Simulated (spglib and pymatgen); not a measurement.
Space group Pm-3m (No. 221); a = b = c = 3.481 Å, α = β = γ = 90.00°

```csv
atom,site,symmetry,x,y,z
Sm,1b,m-3m,0.5000,0.5000,0.5000
Rh,1a,m-3m,0.0000,0.0000,0.0000
```

Question: Decompose the zone-centre vibrations into irreducible representations and say which are IR or Raman active.

Answer: Point group m-3m, 2 atoms in the primitive cell, 6 modes. Γ = 2T1u. Acoustic: T1u. IR active: T1u. Raman active: none. Silent: none. (Labels as in phonopy's character tables, standard setting.)

Coordinates from mp-436 of the Materials Project (computed, not measured). Worked out with spglib and pymatgen to 0.01 Å.
